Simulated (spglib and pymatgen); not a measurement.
The cell below is in an arbitrary setting: basis, origin, orientation and order of atoms are not standard.

```
Lu(Mo3S4)2
1.0
    4.57227     2.63980     3.75125
    0.00000     5.27960    -3.75125
   -4.57227    -2.63980     7.50249
Lu Mo S
1 6 8
Direct
  0.71506   0.42461   0.60936
  0.29633   0.08841   0.05006
  0.27436   0.22898   0.83246
  0.49196   0.56518   0.19063
  0.13379   0.76081   0.16866
  0.93816   0.28404   0.02809
  0.15576   0.62024   0.38626
  0.48017   0.42461   0.37447
  0.96338   0.18498   0.24214
  0.58747   0.04015   0.85768
  0.46674   0.66424   0.97658
  0.94996   0.42461   0.84426
  0.34784   0.04870   0.48177
  0.08228   0.80052   0.73695
  0.84265   0.80907   0.36104
```

Task: What is the symmetry of this crystal? Give space group, standard cell and sites.

Result: Trigonal, point group -3, Pearson symbol hR15; the primitive cell holds 15 atoms. Sites, in one of the equivalent choices of origin:

Space group R-3, hexagonal axes (No. 148); a = b = 9.1445 Å, c = 11.2537 Å, α = β = 90.00°, γ = 120.00°

```json
[
 {"atom": "Lu", "site": "3a", "symmetry": "-3.", "x": "0.0000", "y": "0.0000", "z": "0.0000"},
 {"atom": "Mo", "site": "18f", "symmetry": "1", "x": "0.0184", "y": "0.1773", "z": "0.4004"},
 {"atom": "S", "site": "6c", "symmetry": "3.", "x": "0.0000", "y": "0.0000", "z": "0.2349"},
 {"atom": "S", "site": "18f", "symmetry": "1", "x": "0.3816", "y": "0.0029", "z": "0.2512"}
]
```

Coordinates from mp-1104347 of the Materials Project (computed, not measured). Worked out with spglib and pymatgen to 0.01 Å.
